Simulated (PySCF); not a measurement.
Gas-phase reaction: 2 WO2F2 + 2 H + O = WOF4 + WO2(OH)2

Method: PySCF energies plus ideal-gas RRHO corrections (1 bar). † marks an energy on the PBE0/def2-TZVP geometry and frequencies. MP2 freezes the core. Open shells (unrestricted): H (multiplicity 2), O (multiplicity 3, electronic degeneracy 9); the rest are closed-shell singlets. Spin-orbit splitting is ignored; it lowers the true energy and changes the entropy of O. B3LYP is the form with VWN-RPA correlation. W: scalar-relativistic def2 core potential, no spin-orbit coupling. No R ln 2 is added for the mirror-image form of WO2(OH)2. WO2F2: computed as isolated molecules; such fragments, hydroxides, amides, oligomers or adducts are transient or little studied in the gas. MP2 isn't extrapolated to the basis-set limit; its ΔH°(298 K) is -902.3 kJ in def2-SVP and -962.9 kJ in def2-TZVPP. The harmonic model lacks anharmonicity and excited electronic states, which grow with temperature; levels with a mode under 35 cm⁻¹ are left out. Soft modes under 120 cm⁻¹ make the harmonic entropy rough for WOF4.

```
level               ΔE electronic, kJ  ΔH°(298 K), kJ  ΔS°(298 K), J/K  ΔG°(2500 K), kJ
------------------  -----------------  --------------  ---------------  ---------------
B3LYP/def2-TZVP†                -1032            -982             -355              -72
BLYP/def2-TZVP†                 -1025            -975             -355              -65
MP2/def2-SVP†                    -952            -902             -355                8
PBE/def2-TZVP†                  -1045            -995             -355              -85
PBE0/def2-QZVP†                 -1036            -986             -355              -76
PBE0/def2-SVP†                  -1031            -981             -355              -71
ωB97M-V/def2-TZVP†              -1057           -1006             -355              -96
ωB97X-V/def2-TZVP†              -1049            -999             -355              -89
```
ΔH° is lowest at ωB97M-V/def2-TZVP† and highest at MP2/def2-SVP†. No reference value is set beside these.
